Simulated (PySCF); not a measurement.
Gas-phase reaction: 2 BH2 + Cl2 → 2 BH2Cl

Energies from PySCF, thermal terms from the rigid-rotor harmonic-oscillator model, ideal gas at 1 bar. † marks an energy on the PBE0/def2-TZVP geometry and frequencies; other levels use their own. CCSD(T) freezes the core. 6-31G* has spherical d functions here. Open shells (unrestricted): BH2 (multiplicity 2); the rest are closed-shell singlets. B3LYP is the form with VWN-RPA correlation. BH2Cl: computed as isolated molecules; such fragments, hydroxides, amides, oligomers or adducts are transient or little studied in the gas. CCSD(T) isn't extrapolated to the basis-set limit.

PBE/def2-TZVP† gives ΔH°(298 K) = -790 kJ.

What do PBE0/def2-TZVP, CCSD(T)/def2-SVP†, B3LYP/6-31G* give?

PBE0/def2-TZVP: -795 kJ; CCSD(T)/def2-SVP†: -834 kJ; B3LYP/6-31G*: -817 kJ. For scale, ΔH°(298 K) is -790 kJ at this level, -817 kJ at ωB97M-V/def2-TZVP†, and runs from -859 to -702 kJ over the 20 levels computed.
